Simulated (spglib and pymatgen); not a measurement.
ZrV$_{2}$: hexagonal, a = 5.2082 Å, b = 5.2082 Å, c = 8.4571 Å, α = 90.00°, β = 90.00°, γ = 120.00°.

Question: Compute d for (2 0 -1) and (313) and their interplanar angle.

Answer: d(2 0 -1) = 2.179 Å, d(313) = 1.143 Å, angle between normals 41.2°; both lie in the zone [1 -9 2].

Question: Compute d for (301) and (3 -1 3) and their interplanar angle.

Answer: d(301) = 1.480 Å, d(3 -1 3) = 1.459 Å, angle between normals 27.5°; both lie in the zone [1 -6 -3].

Question: Give the spacings of the planes (0 -1 2) and (-1 3 2) and the angle between them.

Answer: d(0 -1 2) = 3.085 Å, d(-1 3 2) = 1.581 Å, angle between normals 109.1°; both lie in the zone [-8 -2 -1].

The structure is the DFT-relaxed one (GGA, GGA+U or r2SCAN) of Materials Project entry mp-1103264. (spglib and pymatgen; tolerance 0.01 Å.)
